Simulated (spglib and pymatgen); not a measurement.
SmGeRh in Pnma

Space group Pnma (No. 62); a = 7.1142 Å, b = 4.4484 Å, c = 7.3925 Å, α = 90.00°, β = 90.00°, γ = 90.00°

```csv
atom,site,symmetry,x,y,z
Sm,4c,.m.,0.0170,0.7500,0.3024
Ge,4c,.m.,0.3120,0.2500,0.4113
Rh,4c,.m.,0.1879,0.2500,0.0856
```

Question: How many optical modes are there at Γ, of which symmetry, and which show in IR and Raman spectra?

Answer: Point group mmm, 12 atoms in the primitive cell, 36 modes. Γ = 6Ag + 3B1g + 6B2g + 3B3g + 3Au + 6B1u + 3B2u + 6B3u. Acoustic: B1u + B2u + B3u. IR active: 5B1u + 2B2u + 5B3u. Raman active: 6Ag + 3B1g + 6B2g + 3B3g. Silent: 3Au. (Labels as in phonopy's character tables, standard setting.)

Structure: Materials Project mp-1103463, relaxed with DFT. Worked out with spglib and pymatgen to 0.01 Å.
